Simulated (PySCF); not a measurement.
Gas-phase reaction: SnBr4 + H2 ⇌ SnBr2 + 2 HBr

Method: PySCF energies plus ideal-gas RRHO corrections (1 bar). † marks an energy on the PBE0/def2-TZVP geometry and frequencies; other levels use their own. CCSD(T) freezes the core. All species are closed-shell singlets. Sn: scalar-relativistic def2 core potential, no spin-orbit coupling. Br: all electrons, no relativistic terms. CCSD(T) isn't extrapolated to the basis-set limit. The harmonic model lacks anharmonicity and excited electronic states, which grow with temperature; levels with a mode under 35 cm⁻¹ are left out. Soft modes under 120 cm⁻¹ make the harmonic entropy rough for SnBr4, SnBr2.

ΔH° and ΔS° at 298 K: BLYP/def2-TZVP† 70 kJ, 181 J/K; CCSD(T)/def2-SVP† 116 kJ, 181 J/K; HF/def2-TZVP† 119 kJ, 181 J/K; PBE/def2-SVP 95 kJ, 178 J/K; PBE0/def2-TZVP 120 kJ, 181 J/K.

With the heat capacities included, give log10 K (1 bar) at 500, 600, 1200, 1400, 2500 K from BLYP/def2-TZVP†, CCSD(T)/def2-SVP†, HF/def2-TZVP†, PBE/def2-SVP, PBE0/def2-TZVP.


```json
[
 {"T (K)": "500", "BLYP/def2-TZVP†": "2.0", "CCSD(T)/def2-SVP†": "-2.8", "HF/def2-TZVP†": "-3.1", "PBE/def2-SVP": "-0.7", "PBE0/def2-TZVP": "-3.2"},
 {"T (K)": "600", "BLYP/def2-TZVP†": "3.2", "CCSD(T)/def2-SVP†": "-0.9", "HF/def2-TZVP†": "-1.1", "PBE/def2-SVP": "0.8", "PBE0/def2-TZVP": "-1.2"},
 {"T (K)": "1200", "BLYP/def2-TZVP†": "5.8", "CCSD(T)/def2-SVP†": "3.8", "HF/def2-TZVP†": "3.7", "PBE/def2-SVP": "4.5", "PBE0/def2-TZVP": "3.6"},
 {"T (K)": "1400", "BLYP/def2-TZVP†": "6.1", "CCSD(T)/def2-SVP†": "4.4", "HF/def2-TZVP†": "4.3", "PBE/def2-SVP": "5.0", "PBE0/def2-TZVP": "4.3"},
 {"T (K)": "2500", "BLYP/def2-TZVP†": "6.9", "CCSD(T)/def2-SVP†": "5.9", "HF/def2-TZVP†": "5.9", "PBE/def2-SVP": "6.2", "PBE0/def2-TZVP": "5.8"}
]
```
